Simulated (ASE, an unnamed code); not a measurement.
One thermal frame of composition Al2Si2O7, cell Al16Si16O56, first heated far above this temperature, then brought to it, at a temperature that wasn't checked against the liquidus, so perhaps supercooled [in the CHGNet run: some atoms moved, others hardly; mean temperature 2535 K (target 2620 K); density 2.26 g/cm³, volume +6 % from the start cell's], 2620 K, computed in the unnamed code (plane waves, PAW) at several levels on the same positions and k-sampling (Γ only); no spin polarisation or spin-orbit coupling.

Warnings of the HSE06 run: stress exchange threshold loose, stress scf threshold loose. Warnings of the PBE0 run: stress exchange threshold loose, stress scf threshold loose. 

The frame comes from MD with CHGNet (ASE). The base level is PBE (cutoff 420 eV), whose static pressure on this k-sampling is -1.2 GPa. On the run's last frame a denser k-mesh moved the forces by 0.015 eV/Å rms, the static pressure by -0.02 GPa and the free energy by -1 meV/atom, which is about how far such values are converged. That check is the base level's; hybrids converge more slowly with the size of the cell. Differences between levels on one k-sampling err less than the absolute values. Cutoffs of the other levels: 500 eV for r2SCAN, the files' default (420 eV for most) otherwise. Volume per atom 14.86 Å³.

```tsv
level	static pressure less the base's (GPa)	rms force change from the base (eV/Å)	gap at the supercell's Γ (eV)	cost
PBE	0	0	1.15	(base)
r2SCAN	-4.3	0.23	1.40	about 4 core-minutes (a rough figure)
HSE06	-4.8	0.32	2.14	roughly 21 core-minutes
PBEsol	-2.4	0.07	1.13	about 60 core-seconds (a rough figure)
LDA	-5.9	0.20	1.11	around 60 core-seconds (rough)
PBE0	-4.8	0.33	2.86	about 17 core-minutes (a rough figure)
```

The unnamed code is an electronic-structure program.
